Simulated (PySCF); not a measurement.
Gas-phase reaction: InI₃ + 2 InCl₃ ⇌ 3 ICl + 3 InCl

Method: PySCF energies plus ideal-gas RRHO corrections (1 bar). † marks an energy on the PBE0/def2-TZVP geometry and frequencies. CCSD(T) freezes the core. All species are closed-shell singlets. I, In: scalar-relativistic def2 core potential, no spin-orbit coupling. CCSD(T) isn't extrapolated to the basis-set limit.

PBE0/def2-SVP† gives ΔH°(298 K) = 722 kJ.

Q: What do ωB97X-V/def2-TZVP†, CCSD(T)/def2-TZVPP†, LDA/def2-TZVP† give?

A: ωB97X-V/def2-TZVP†: 730 kJ; CCSD(T)/def2-TZVPP†: 716 kJ; LDA/def2-TZVP†: 697 kJ. For scale, ΔH°(298 K) is 722 kJ at this level, 703 kJ at ωB97M-V/def2-TZVP†, and runs from 472 to 885 kJ over the 18 levels computed.
